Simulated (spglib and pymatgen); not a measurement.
# Zn3PBr3: a form to analyse

Here is the system:

```xyz
7
Lattice="6.5971 0.0000 0.0000 0.0000 4.0066 0.0000 -0.0763 0.0000 6.9330" Properties=species:S:1:pos:R:3 pbc="T T T"
Zn     3.1048     0.0000     2.0757
Zn     3.2350     2.0033     6.0644
Zn     0.1612     2.0033     1.0472
P      2.4333     2.0033     1.2299
Br     5.7100     0.0000     2.2782
Br     5.6573     2.0033     5.7700
Br     2.5074     0.0000     4.6448
```

**Question.** What is the symmetry of this crystal? Give space group, standard cell and sites.

**Answer.** Monoclinic, point group m, Pearson symbol mP7; the primitive cell holds 7 atoms. Sites, in one of the equivalent choices of origin:

Space group Pm (No. 6); a = 6.5971 Å, b = 4.0066 Å, c = 6.9334 Å, α = γ = 90.00°, β = 90.63°

```csv
atom,site,symmetry,x,y,z
Zn,1a,m,0.4741,0.0000,0.2994
Zn,1b,m,0.5005,0.5000,0.8747
Zn,1b,m,0.0262,0.5000,0.1511
P,1b,m,0.3709,0.5000,0.1774
Br,1a,m,0.8693,0.0000,0.3286
Br,1b,m,0.8672,0.5000,0.8323
Br,1a,m,0.3878,0.0000,0.6700
```

Coordinates from mp-1215629 of the Materials Project (computed, not measured). (spglib and pymatgen; tolerance 0.01 Å.)
